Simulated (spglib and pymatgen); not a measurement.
An unreduced description of a crystal follows.

```xyz
6
Lattice="5.4239 -3.1315 2.9987 -5.4239 3.1315 1.4994 0.0000 -6.2630 -2.9987" Properties=species:S:1:pos:R:3 pbc="T T T"
S      3.4096    -7.7838     0.3927
S     -4.3994    -0.5635     0.3927
S     -2.5792    -0.1649     1.2774
S      2.1544    -6.4067     1.2774
S     -0.2308    -2.3179    -0.2219
S      0.3342    -0.5423     3.3914
```

Task: Determine the space group and list the independent atoms.

Result: Trigonal, point group -3, Pearson symbol hR6; the primitive cell holds 6 atoms. Sites, in one of the equivalent choices of origin:

Space group R-3, hexagonal axes (No. 148); a = b = 10.848 Å, c = 4.498 Å, α = β = 90.00°, γ = 120.00°

| atom | site | symmetry | x | y | z |
|---|---|---|---|---|---|
| S | 18f | 1 | 0.1466 | 0.1890 | 0.0983 |

The structure is the DFT-relaxed one (GGA, GGA+U or r2SCAN) of Materials Project entry mp-7. (spglib and pymatgen; tolerance 0.01 Å.)
